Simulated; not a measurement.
The gradient vanishes at this geometry of In(Me)3(NH3) (point group C3v).

```xyz
17

In    -0.3595    -0.0094     0.2638
C      0.0648    -1.9464     1.1694
H      1.0142    -1.9353     1.7106
H      0.1021    -2.7392     0.4179
H     -0.7167    -2.2120     1.8858
C     -1.8305     0.1017    -1.3411
H     -2.8437     0.0921    -0.9314
H     -1.7451    -0.7497    -2.0212
H     -1.7212     1.0220    -1.9207
C      0.1195     1.8013     1.3793
H      1.0715     1.7051     1.9075
H     -0.6506     2.0031     2.1280
H      0.1729     2.6731     0.7223
N      1.6124     0.0427    -1.1824
H      2.1758    -0.7898    -1.0547
H      2.1912     0.8482    -0.9752
H      1.3428     0.0926    -2.1579
```
Charge 0, spin multiplicity 1.

Problem. Minimum or saddle, according to PBE0/def2-TZVP with def2 ECPs, restricted as run?

Solution. Minimum. Harmonic wavenumbers (cm⁻¹): 41, 69, 71, 71, 90, 90, 114, 114, 125, 241, 444, 444 (the lowest ones).
